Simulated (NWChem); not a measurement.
Species: C$_{2}$H$_{6}$MgO; SMILES [CH3][Mg][O]C

```xyz
10

Mg    -0.0054    -0.6281    -0.0010
C      0.0053    -2.7117     0.0006
H     -0.1034    -3.1238    -1.0168
H     -0.8180    -3.1254     0.6071
H      0.9456    -3.1144     0.4139
O     -0.0103     1.1514     0.0004
C      0.0081     2.5216     0.0001
H      0.5630     2.9360     0.8671
H      0.4899     2.9366    -0.9090
H     -1.0115     2.9569     0.0425
```
Atoms are numbered in this order, from 1.

Computed with NWChem. Medium grid unless said otherwise, to which SCAN and Minnesota functionals are sensitive. All runs use the structure optimised with PBE0/def2-SVP. Total energies of different functionals are on different scales.

```csv
level,energy (Ha),highest occupied level (eV),orbital gap (eV),dipole (D)
B3LYP/def2-TZVP,-355.2396,-6.74,5.68,0.49
PBE/def2-TZVP,-354.8857,-5.46,3.98,0.59
B97-2/def2-TZVP,-355.1564,[?],[?],0.49
r2SCAN/def2-TZVP,-355.0907,-5.75,4.74,0.47
M06-L/def2-TZVP,-355.1763,-5.66,4.94,0.39
HCTH/407/def2-TZVP,-355.2120,-5.62,3.99,0.56
"LC-wPBE (HJS exchange hole, range parameter 0.4 per bohr)/def2-TZVP",-355.0105,-9.80,10.77,0.30
```

Some entries are withheld; supply them.


- B97-2/def2-TZVP, highest occupied level (eV): -6.67
- B97-2/def2-TZVP, orbital gap (eV): 5.92
